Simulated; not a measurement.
Input and output of a self-consistent single point for GaP (F-43m, 2 atoms in the cell) (unnamed code).

Method: HSE06, default PAW files made with PBE (plane waves; the unnamed code).

```yaml
crystal:
  lattice:
    - [0.00000, 2.72581, 2.72581]
    - [2.72581, 0.00000, 2.72581]
    - [2.72581, 2.72581, 0.00000]
  atoms:
    - { symbol: Ga, position: [0.00000, 0.00000, 0.00000] }
    - { symbol: P, position: [0.25000, 0.25000, 0.25000] }
```

Reference input (self-consistent single point, DFT, PBE0, plane waves, default PAW files made with PBE): basis.ecutwfc = 30.9 Ry; kpoints.mp_grid.grid = 8 8 8; hamiltonian.xc = pbe0; hamiltonian.pseudopotentials = {kind: paw} (the program's default PAW files); scf.occupations.method = gaussian; scf.occupations.width = 0.0007 Ry. This run's input differs from it in these lines:

Input for the unnamed code:
```diff
@@ -13,3 +13,3 @@
 hamiltonian:
-  xc: pbe0
+  xc: hse06
   pseudopotentials: { kind: paw }
```

Log, with long lists cut:

```
   [... inner SCF lines left out ...]
SCF 1 stopped early in 2 iterations: F = -4539.546692 eV  dr2 = 1.52e-4
Functional: x = pbe(κ = 0.804, μ = 0.2195149727645171) + 0.25 (exact − pbe) at short range (hse, ω = 0.20786987370883472 Å⁻¹), c = pbe(β = 0.06672455060314922); HSE06 as pw.x's `hse` composes it (authors' and Libxc's form: `xc: wpbeh`)
Exchange kernel: α = 0.2500, screened, ω = 0.2079 Å⁻¹, Wigner–Seitz truncation, v(0) = 1046.9293 eV·Å³, q-mesh 8×8×8, nearest image of the exchange supercell L = 30.84 Å, pair-density grid 15×15×15, without the augmentation charges, whose exchange [...]
SCF 2 stopped early in 7 iterations: F = -4540.610257 eV  dr2 = 1.55e-7
hybrid outer 1: dexx = +8.053e-3 eV, tail = 2.25e-5 eV
Exchange kernel: α = 0.2500, screened, ω = 0.2079 Å⁻¹, Wigner–Seitz truncation, v(0) = 1046.9293 eV·Å³, q-mesh 8×8×8, nearest image of the exchange supercell L = 30.84 Å, pair-density grid 15×15×15, without the augmentation charges, whose exchange [...]
SCF 3 converged in 4 iterations: F = -4540.610129 eV  dr2 = 2.42e-9
hybrid outer 2: dexx = +5.723e-7 eV, tail = 2.72e-8 eV, Δε = 2.68e-3 eV (about 1.06e-4 eV left of the loop's levels)
hybrid SCF converged: 2 outer / 11 inner (+2 warm-up), last move |dexx| = 5.72e-7 eV, tail = 2.72e-8 eV
Stability not checked (fock_operator)
Free energy (F): -4540.610129 eV
Frozen-core exchange: fock
Internal energy: -4540.610129 eV  (E = F + TS)
E sigma→0 (E₀):  -4540.610129 eV
Fermi energy:    7.787388 eV
--- Forces (eV/Å), atoms counted from 1 ---
  atom   1  Ga     0.00000000    -0.00000000    -0.00000000
  atom   2  P     -0.00000000     0.00000000    -0.00000000
--- Stress (GPa, compression-positive) ---
        0.647533       0.000000      -0.000000
        0.000000       0.647533       0.000000
       -0.000000       0.000000       0.647533
  P = ⅓ Tr σ = 0.6475 GPa (6.475 kbar)
  The stress holds the Pulay correction. Without it, at fixed plane waves, as pw.x and ABINIT print it: P = 0.5807 GPa
```

The run converged, with 13 iterations in all over 3 SCF loops. Against the reference run the pressure goes from 0.41 to 0.65 GPa and the gap on the mesh goes from 2.947 to 2.289 eV.

The starting cell comes from a database of computed structures (which also holds hypothetical and non-ambient phases and stackings), without a prior relaxation at this level. The unnamed code's pressure includes its estimate of the finite-basis (Pulay) stress.

Cost on one core of a shared machine: roughly 2 min.
